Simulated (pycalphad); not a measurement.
All values are pycalphad results on the COST 507 light-alloy database (1999) (1 atm), not direct measurements. These are 1990s assessments: newer ones move some temperatures and phases. Amounts are mole fractions of atoms.

Problem. Compare equilibrium and Scheil-Gulliver solidification of Al-42.94Zn (wt.%).

Solution. Both start at the liquidus, 854 K. In full equilibrium the last liquid goes at 763 K (range 91 K), and at 750 K the alloy holds FCC_A1. With no diffusion in the solid (Scheil-Gulliver, steps of 2 K) the liquid lasts to an invariant point at 654 K (range 200 K), where the last 0.09 of it freezes; the solid then holds FCC_A1 0.94, HCP_ZN 0.06.

```tsv
last step ahead of the change, T (K)	liquid left there	liquid composition there (wt.%)	solids forming below it
854	1.00	42.9 Zn	FCC_A1
654	0.09	94.8 Zn	FCC_A1 + HCP_ZN
```
Solids once formed stay as they are in this model, so peritectic reactions do not proceed; the changes are located to one step.

FCC_A1 is fcc; HCP_ZN is hcp (Zn).
